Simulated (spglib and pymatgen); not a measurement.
TmSnRh in P-62m

Space group P-62m (No. 189); a = 7.5380 Å, b = 7.5380 Å, c = 3.7109 Å, α = 90.00°, β = 90.00°, γ = 120.00°

```csv
atom,site,symmetry,x,y,z
Tm,3f,m2m,0.0000,0.4030,0.0000
Sn,3g,m2m,0.2660,0.2660,0.5000
Rh,2d,-6..,0.3333,0.6667,0.5000
Rh,1a,-62m,0.0000,0.0000,0.0000
```

All Rh atoms are moved by 0.15 Å along [100], the rest is kept.

Q: Which space group has the crystal after this change?

A: Orthorhombic, point group mm2 (order 4, from 12), Pearson symbol oS18. Geometry alone; nothing is said of energy. Sites in one of the equivalent settings:

Space group Amm2 (No. 38); a = 3.7109 Å, b = 13.0562 Å, c = 7.5380 Å, α = 90.00°, β = 90.00°, γ = 90.00°

```json
[
 {"atom": "Tm", "site": "4d", "symmetry": "m..", "x": "0.0000", "y": "0.2985", "z": "0.2985"},
 {"atom": "Tm", "site": "2a", "symmetry": "mm2", "x": "0.0000", "y": "0.0000", "z": "0.4030"},
 {"atom": "Sn", "site": "4e", "symmetry": "m..", "x": "0.5000", "y": "0.1330", "z": "0.1330"},
 {"atom": "Sn", "site": "2b", "symmetry": "mm2", "x": "0.5000", "y": "0.5000", "z": "0.2340"},
 {"atom": "Rh", "site": "4e", "symmetry": "m..", "x": "0.5000", "y": "0.3333", "z": "0.0199"},
 {"atom": "Rh", "site": "2a", "symmetry": "mm2", "x": "0.0000", "y": "0.0000", "z": "0.0199"}
]
```

Structure: Materials Project mp-11974, relaxed with DFT. By spglib and pymatgen, symprec 0.01 Å.
